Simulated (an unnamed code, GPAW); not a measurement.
A GPAW input for a self-consistent single point of CuPt (P1, 2 atoms in the cell) (DFT LDA (Perdew-Wang 92), plane waves, GPAW PAW datasets LDA (gpaw-data 1.0.1)):

```python
from ase import Atoms
from ase.units import GPa
from gpaw import GPAW

atoms = Atoms(['Cu', 'Pt'],
              cell=[[1.362295, 0.786521, 4.244453],
                    [-1.362295, 0.786521, 4.244453],
                    [0.000000, -1.573043, 4.244453]],
              scaled_positions=[[0.005583, -0.001177, 0.002874],
                                [0.494417, 0.501177, 0.497126]],
              pbc=True)

calc = GPAW(mode={'name': 'pw', 'ecut': 850},
            xc='LDA',
            kpts=(9, 9, 9),
            occupations={'name': 'methfessel-paxton', 'width': 0.136, 'order': 0},
            nbands=-8,
            convergence={'forces': 0.001},
            symmetry={'symmorphic': False, 'tolerance': 0.0005},
            maxiter=100)

atoms.calc = calc

energy = atoms.get_potential_energy()
print('Energy (eV):', round(energy, 6))
forces = atoms.get_forces()
print('Forces (eV/Ang):')
print(forces.round(5))
stress = atoms.get_stress()
print('Stress (GPa, Voigt):', (stress / GPa).round(4))
```

Task: Give the unnamed-code input for the same structure, mesh, smearing and functional.

Result: This is the input that was run; spellings and numerical settings could be chosen otherwise.

Input for the unnamed code:
```yaml
# CuPt
crystal:
  lattice:
    - [1.36229500, 0.78652100, 4.24445300]
    - [-1.36229500, 0.78652100, 4.24445300]
    - [0.00000000, -1.57304300, 4.24445300]
  atoms:
    - { symbol: Cu, position: [0.00558300, -0.00117700, 0.00287400] }
    - { symbol: Pt, position: [0.49441700, 0.50117700, 0.49712600] }
basis:
  ecutwfc: 420.0
kpoints:
  mp_grid:
    grid: [9, 9, 9]
hamiltonian:
  xc: lda
  pseudopotentials:
    paw: { folder: ./paw }
    kind: paw
scf:
  occupations:
    method: gaussian
    width: 0.136
output:
  forces: true
  eigenvalues: true
  stress: true
```

Basis settings and potentials, where a program has them, do not carry over. This input uses DFT, LDA (PW92), plane waves, PAW files made with PBE. LDA parametrisations can differ slightly between programs.

The starting cell comes from a database of computed structures (which also holds hypothetical and non-ambient phases and stackings), without a prior relaxation at this level. Its atoms were displaced at random from the sites of space group no. 166.
